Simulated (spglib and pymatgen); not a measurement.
Space group P-3 (No. 147); a = 9.5214 Å, b = 9.5214 Å, c = 3.8639 Å, α = 90.00°, β = 90.00°, γ = 120.00°

```
atom  site  symmetry       x       y       z
----  ----  --------  ------  ------  ------
Tb      2d       3..  0.6667  0.3333  0.2506
P       1b      -3..  0.0000  0.0000  0.5000
P       6g         1  0.1195  0.4053  0.2443
Rh      6g         1  0.2608  0.1089  0.2495
Rh      6g         1  0.0679  0.6181  0.2497
```

**Question.** List the spots of the zero-order Laue zone for the beam along [001].

**Answer.** one of each Friedel pair, out to 0.42 1/Å (kinematic intensities, thin crystal, no double diffraction; above 0.5 % of the strongest):

| hkl | g (1/Å) | d (Å) | I (%) |
|---|---|---|---|
| 2 -1 0 | 0.210 | 4.761 | 0.8 |
| 110 | 0.210 | 4.761 | 0.8 |
| 1 -2 0 | 0.210 | 4.761 | 0.8 |
| 3 -1 0 | 0.321 | 3.117 | 9.7 |
| 2 -3 0 | 0.321 | 3.117 | 9.7 |
| 120 | 0.321 | 3.117 | 9.7 |
| 300 | 0.364 | 2.749 | 2.6 |
| 3 -3 0 | 0.364 | 2.749 | 2.6 |
| 030 | 0.364 | 2.749 | 2.6 |
| 4 -2 0 | 0.420 | 2.380 | 23 |
| 220 | 0.420 | 2.380 | 23 |
| 2 -4 0 | 0.420 | 2.380 | 23 |

Coordinates from mp-1217817 of the Materials Project (computed, not measured). (spglib and pymatgen; tolerance 0.01 Å.)
